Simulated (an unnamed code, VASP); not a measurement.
## ScAl7N8 in two plane-wave programs

Aim: how closely do two programs agree when they are given the same cell, functional and k mesh? The cell is taken from a series of runs on this material, whose earlier steps may have relaxed, scaled, displaced or heated it; both programs get it as it stands.

Main program and level: unnamed code; plane waves, with VASP 6.6.1 beside it; PBEsol.

### Step 1. Starting point

The structure is cubic, space group Fm-3m (No. 225). Conventional cell: a = 8.213 Å, b = 8.213 Å, c = 8.213 Å, α = 90.00°, β = 90.00°, γ = 90.00°. Nearest to Sc lie 6 N at 2.05 Å. Nearest to Al lie 6 N at 2.05 Å. Nearest to N lie 6 Al at 2.05 Å. Nearest to N lie 5 Al at 2.05 Å and 1 Sc at 2.05 Å. Farther neighbours and most contacts between anions are not listed.

Structure file:

```cif
data_structure
_symmetry_space_group_name_H-M 'P 1'
_symmetry_Int_Tables_number 1
_cell_length_a 5.8071
_cell_length_b 5.8071
_cell_length_c 5.8071
_cell_angle_alpha 60.000
_cell_angle_beta 60.000
_cell_angle_gamma 60.000
_cell_volume 138.47
loop_
_atom_site_label
_atom_site_type_symbol
_atom_site_fract_x
_atom_site_fract_y
_atom_site_fract_z
_atom_site_occupancy
Sc1 Sc 0.50000 0.50000 0.50000 1
Al2 Al 0.00000 0.00000 0.00000 1
Al3 Al 0.00000 0.00000 0.50000 1
Al4 Al 0.00000 0.50000 0.00000 1
Al5 Al 0.00000 0.50000 0.50000 1
Al6 Al 0.50000 0.00000 0.00000 1
Al7 Al 0.50000 0.00000 0.50000 1
Al8 Al 0.50000 0.50000 0.00000 1
N9 N 0.25000 0.25000 0.25000 1
N10 N 0.25000 0.25000 0.75000 1
N11 N 0.25000 0.75000 0.25000 1
N12 N 0.25000 0.75000 0.75000 1
N13 N 0.75000 0.25000 0.25000 1
N14 N 0.75000 0.25000 0.75000 1
N15 N 0.75000 0.75000 0.25000 1
N16 N 0.75000 0.75000 0.75000 1
```

### Step 2. The unnamed code: relaxation of cell and atoms, PBEsol, pair 1

The unnamed code runs on its PAW soft_1 files.

The relaxed volume is the usual yardstick between codes: in a stiff, nearly cubic crystal its relative difference is about their pressure difference at one cell divided by the bulk modulus.

Contents of input.yaml:

```yaml
crystal:
  lattice:
    - [0.0, 4.10625, 4.10625]
    - [4.10625, 0.0, 4.10625]
    - [4.10625, 4.10625, 0.0]
  atoms:
    - { symbol: Sc, position: [0.5, 0.5, 0.5] }
    - { symbol: Al, position: [0.0, 0.0, 0.0] }
    - { symbol: Al, position: [0.0, 0.0, 0.5] }
    - { symbol: Al, position: [0.0, 0.5, 0.0] }
    - { symbol: Al, position: [0.0, 0.5, 0.5] }
    - { symbol: Al, position: [0.5, 0.0, 0.0] }
    - { symbol: Al, position: [0.5, 0.0, 0.5] }
    - { symbol: Al, position: [0.5, 0.5, 0.0] }
    - { symbol: "N", position: [0.25, 0.25, 0.25] }
    - { symbol: "N", position: [0.25, 0.25, 0.75] }
    - { symbol: "N", position: [0.25, 0.75, 0.25] }
    - { symbol: "N", position: [0.25, 0.75, 0.75] }
    - { symbol: "N", position: [0.75, 0.25, 0.25] }
    - { symbol: "N", position: [0.75, 0.25, 0.75] }
    - { symbol: "N", position: [0.75, 0.75, 0.25] }
    - { symbol: "N", position: [0.75, 0.75, 0.75] }
kpoints:
  mp_grid: { grid: [6, 6, 6] }
scf:
  occupations: { method: fermi_dirac, width: 0.02 }
hamiltonian:
  xc: pbesol
  pseudopotentials: { kind: paw, paw: { folder: soft_1 }, xc_functional: pbe }
basis:
  ecutwfc: 600
output:
  forces: true
  stress: true
relax:
  f_tol: 0.005
  max_steps: 70
  cell: { stress_tol: 0.02, p_target: 0 }
```

The run is started by

```console
$ dft run input.yaml --threads 4 --pin off --max-ram 10240MiB --backend cpu --events-out ev --progress --plain --runs-dir out
```

Numbers of over 12 decimals in the logs are rounded to 6 here.

The log of the run:

```text
Engine: dft, aarch64-unknown-linux-gnu
Pseudopotentials: kind: paw
Pseudopotential: Sc, paw, valence charge 11, recommended cutoff 420 eV (normal), soft_1/Sc.paw
Pseudopotential: Al, paw, valence charge 3, recommended cutoff 420 eV (normal), soft_1/Al.paw
Pseudopotential: N, paw, valence charge 5, recommended cutoff 420 eV (normal), soft_1/N.paw
Functional definition: PBEsol
  exchange = pbesol_x
  correlation = pbesol_c
Crystal: 16 atoms, lattice volume = 138.473 Å³
Basis set: ecut = 600 eV, 4645 PW (Γ), exchange–correlation on 96×96×96 points (8 copies of the dense FFT grid, shifted against one another)
Bands: 52, of which v1, the nominal top of the filled ones, is band 36 counted from 1 (35 counted from 0)
Symmetry: 48 space group operations
Space group: Fm-3m (ITA 225), of the structure as read, at distance tolerance 5.2e-5 Å
k-points: 16 of 216
Non-local potential: Sc, projectors of the file, l = 0: 3, l = 1: 2, l = 2: 3, l = 3: 1
Non-local potential: Al, projectors of the file, l = 0: 2, l = 1: 2, l = 2: 1
Non-local potential: N, projectors of the file, l = 0: 2, l = 1: 2, l = 2: 1
PAW form: soft (Blöchl's): semilocal exchange-correlation on the pseudo side does not see the compensation charge
PAW frozen core: Sc, regenerated for the run's functional, and the local potential with it (the file was generated under x = pbe(κ = 0.804, μ = 0.219515), c = pbe(β = 0.066725))
PAW frozen core: Al, regenerated for the run's functional, and the local potential with it (the file was generated under x = pbe(κ = 0.804, μ = 0.219515), c = pbe(β = 0.066725))
PAW frozen core: N, regenerated for the run's functional, and the local potential with it (the file was generated under x = pbe(κ = 0.804, μ = 0.219515), c = pbe(β = 0.066725))
PAW one-centre angular grid: Sc, 590 points (default); XC on 64 Gauss nodes
PAW one-centre angular grid: Al, 110 points (default); XC on 64 Gauss nodes
PAW one-centre angular grid: N, 110 points (default); XC on 64 Gauss nodes
Initial density: superposition of atomic densities (chi_scale 0.1, normalization cell, long waves kept (reshape's long-wave potential 0.02 eV rms))
Initial wavefunctions: pseudopotential atomic-orbital guess
Functional: x = pbesol(κ = 0.804, μ = 0.123457), c = pbesol(β = 0.046)
SCF iter   1: F=—  HF=-8841.429293 eV  |F-HF|=—  |Δ(HF+E_count)|=         —  Δρ=1.13e-1  dr2=2.54e1  ethr=3.10e-3  ⟨swp⟩=7.9  Hψ=4021  notcnv=0  defer=49
preconditioner: auto → Resta (q_TF=auto, 2.447 Å⁻¹)  ε∞=4.6  [insulator: Δε(μ)=2.934 eV  Ē_g=13.374 eV  σ=0.020 eV  W_gap=1.00  n_scr=26 (ndim 8)  ℏωp=25.2 eV  f_vac=0.000  D(μ)=0.00/eV (n_scr^D=0)  ε∞_Penn≈4.6]
SCF iter   2: F=—  HF=-8834.609486 eV  |F-HF|=—  |Δ(HF+E_count)|=    6.82e0  Δρ=4.74e-2  dr2=4.66e0  ethr=3.10e-3  ⟨swp⟩=3.2  Hψ=1651  notcnv=0  defer=164
SCF iter   3: F=—  HF=-8833.101427 eV  |F-HF|=—  |Δ(HF+E_count)|=    1.51e0  Δρ=1.46e-2  dr2=2.90e-1  ethr=3.10e-3  ⟨swp⟩=3.5  Hψ=1715  notcnv=0  defer=162
SCF iter   4: F=—  HF=-8832.994381 eV  |F-HF|=—  |Δ(HF+E_count)|=   1.07e-1  Δρ=1.60e-3  dr2=4.37e-3  ethr=4.03e-4  ⟨swp⟩=3.9  Hψ=1440  notcnv=0  defer=164
SCF iter   5: F=—  HF=-8832.992693 eV  |F-HF|=—  |Δ(HF+E_count)|=   1.69e-3  Δρ=4.06e-4  dr2=1.82e-4  ethr=6.06e-6  ⟨swp⟩=2.9  Hψ=1202  notcnv=0  defer=163
SCF iter   6: F=—  HF=-8832.992650 eV  |F-HF|=—  |Δ(HF+E_count)|=   4.33e-5  Δρ=1.25e-4  dr2=2.32e-5  ethr=2.53e-7  ⟨swp⟩=2.0  Hψ=1197  notcnv=0  defer=163
SCF iter   7: F=—  HF=-8832.992555 eV  |F-HF|=—  |Δ(HF+E_count)|=   9.44e-5  Δρ=2.09e-5  dr2=4.59e-7  ethr=3.22e-8  ⟨swp⟩=2.0  Hψ=1100  notcnv=0  defer=163
SCF iter   8: F=-8832.992555 eV  HF=-8832.992555 eV  |F-HF|=5.71e-9  |Δ(HF+E_count)|=   1.17e-7  Δρ=2.69e-6  dr2=1.03e-8  ethr=1.39e-10  ⟨swp⟩=4.0  Hψ=2395  notcnv=0
SCF 1 converged in 8 iterations: F = -8832.992555 eV  dr2 = 1.03e-8
  greatest PAW one-centre occupation: 0.998 electrons in one spin orbital (limit 2), on the Sc atom at site 0 (counted from 0), in its partial waves of l = 0
relax step   1: F+E_penalty+E_count = -8832.99255533 eV  Δ(F+E_penalty+E_count) = +0.000e0 eV  max|allowed force component| = 2.093e0 eV/Å  Δτ_max = 0.0000 Å  P = +1.728 GPa  Ω = 138.473 Å³  (8 SCF iters, dr2 threshold 1.00e-7 eV, accepted)
[...]
relax step   2: F+E_penalty+E_count = -8833.37305958 eV  Δ(F+E_penalty+E_count) = -3.805e-1 eV  max|allowed force component| = 4.656e-1 eV/Å  Δτ_max = 0.0495 Å  P = -0.265 GPa  Ω = 138.974 Å³  energy of the carried Pulay correction = -3.572e-5 eV  (6 SCF iters, dr2 threshold 1.60e-6 eV, accepted)
[...]
relax step   3: F+E_penalty+E_count = -8833.39351670 eV  Δ(F+E_penalty+E_count) = -2.046e-2 eV  max|allowed force component| = 3.578e-3 eV/Å  Δτ_max = 0.0144 Å  P = -0.007 GPa  Ω = 138.762 Å³  energy of the carried Pulay correction = -2.064e-5 eV  (5 SCF iters, dr2 threshold 1.60e-6 eV, accepted)
[...]
relax step   4: F+E_penalty+E_count = -8833.39352394 eV  Δ(F+E_penalty+E_count) = -7.247e-6 eV  max|allowed force component| = 3.630e-3 eV/Å  Δτ_max = 0.0000 Å  P = -0.007 GPa  Ω = 138.762 Å³  stress off target by 6.83e-3 GPa  SCF on the basis re-selected at this cell (its energy is not comparable with the rows above)  (9 SCF iters)
basis re-selected at this cell: Δ(F+E_penalty+E_count) = -7.247e-6 eV, ΔP = -0.000 GPa vs the last step (what re-selecting the basis moved, of the pressure what is left beyond the Pulay correction that the steps carried, after the strain that the cell walked since its last selection, with what the two solves' SCF thresholds leave and, on support functions, any second-order correction that the steps lacked; it is no m [...]
SCF converged after 9 iterations
Free energy (F): -8833.393524 eV
Harris-Foulkes:  -8833.393524 eV  (|F-HF|=0.00e0)
Internal energy: -8833.393524 eV  (E = F + TS)
E sigma→0 (E₀):  -8833.393524 eV
Fermi energy:    12.779762 eV
--- Per-component energies (eV) ---
  E_band       = 168.109616
  E_kinetic    = 1453.015246
  E_local      = -2139.937210  (includes V_loc(G=0)·N_el)
  E_nonlocal   = 481.171177
  E_hartree    = 836.067471
  E_xc         = -841.577939
  E_vxc        = -941.842459  (∫ρ·V_xc dr)
  E_paw        = -5148.564282  (= ΣΔE_a)
  E_vpaw       = -356.432243  (= ΣTr[D̂ρ^β])
  E_aug_tail   = 0.000163  (compensation charges beyond the density's cutoff)
  E_ewald      = -3474.055940
  E_core_change = 0.487789  (= ΣΔE_core)
  E_smearing   = -0.000000  (= −TS)
  E_closure    = 0.000000  (closes the sum)
  Σ components = -8833.393524   (vs F -8833.393524, Δ=0.00e0)
--- Forces (eV/Å), atoms counted from 1 ---
  atom   1  Sc     0.00000000     0.00000000     0.00000000
  atom   2  Al     0.00000000    -0.00000000    -0.00000000
  atom   3  Al     0.00000000     0.00000000    -0.00000000
  atom   4  Al    -0.00000000     0.00000000    -0.00000000
  atom   5  Al    -0.00000000     0.00000000    -0.00000000
  atom   6  Al    -0.00000000    -0.00000000    -0.00000000
  atom   7  Al    -0.00000000     0.00000000     0.00000000
  atom   8  Al    -0.00000000     0.00000000    -0.00000000
  atom   9  N      0.00000000     0.00000000     0.00000000
  atom  10  N     -0.00000000    -0.00000000    -0.00363020
  atom  11  N     -0.00000000    -0.00363020    -0.00000000
  atom  12  N      0.00363020     0.00000000    -0.00000000
  atom  13  N     -0.00363020    -0.00000000    -0.00000000
  atom  14  N      0.00000000     0.00363020     0.00000000
  atom  15  N      0.00000000     0.00000000     0.00363020
  atom  16  N     -0.00000000    -0.00000000    -0.00000000
  max |Σ_I F_I| component: 3.04e-17 eV/Å
--- Stress (GPa, compression-positive) ---
       -0.006832      -0.000000      -0.000000
       -0.000000      -0.006832      -0.000000
       -0.000000      -0.000000      -0.006832
  P = ⅓ Tr σ = -0.0068 GPa (-0.068 kbar)
--- Relaxed structure (3 steps of the walk, 3 accepted, 1 SCFs on fresh bases) ---
  F+E_penalty+E_count = -8833.39352394 eV   max|allowed force component| = 3.630e-3 eV/Å   (the final SCF, on the basis selected at the relaxed cell)
  cell:  # Å, volume = 138.7623 Å³
    - [0, 4.109105, 4.109105]
    - [4.109105, 0, 4.109105]
    - [4.109105, 4.109105, 0]
  atoms:
    - { symbol: Sc, position: [0.500000, 0.500000, 0.500000] }
    - { symbol: Al, position: [-2.904407646232102e-19, 0, 2.1122964699869832e-19] }
    - { symbol: Al, position: [-1.8482594112386074e-19, -1.8482594112386074e-19, 0.500000] }
    - { symbol: Al, position: [0.0, 0.500000, 0.0] }
    - { symbol: Al, position: [0.0, 0.500000, 0.500000] }
    - { symbol: Al, position: [0.500000, 0.0, 0.0] }
    - { symbol: Al, position: [0.500000, 0.0, 0.500000] }
    - { symbol: Al, position: [0.500000, 0.500000, 0.0] }
    - { symbol: N, position: [0.250000, 0.250000, 0.250000] }
    - { symbol: N, position: [0.242229, 0.242229, 0.757771] }
    - { symbol: N, position: [0.242229, 0.757771, 0.242229] }
    - { symbol: N, position: [0.242229, 0.757771, 0.757771] }
    - { symbol: N, position: [0.757771, 0.242229, 0.242229] }
    - { symbol: N, position: [0.757771, 0.242229, 0.757771] }
    - { symbol: N, position: [0.757771, 0.757771, 0.242229] }
    - { symbol: N, position: [0.75, 0.75, 0.75] }
```

Together with a second run for the bands and any earlier pass of the relaxation (not shown), it took 19 s on 4 threads of Arm Neoverse V1, shared host.

The column dr2 measures how far the density is from self-consistency, as an energy; F and HF (Harris–Foulkes) agree once it is small.

(Continued in part 2 of 3.)

[Lines on the potential files, build, host, timing and source positions are cut from VASP's logs without a mark.]

[Logs are printed without paths, hosts, clocks, repeated set-up lines and the standing remarks that a program may print on its own settings, such as how far it seeks lower states.]

[Hosts, paths, dates, database ids (printed as entryN), source tags and the programs' standing remarks are cut or masked in the printed files.]

[VASP runs that did not converge can be left out without a line of their own.]
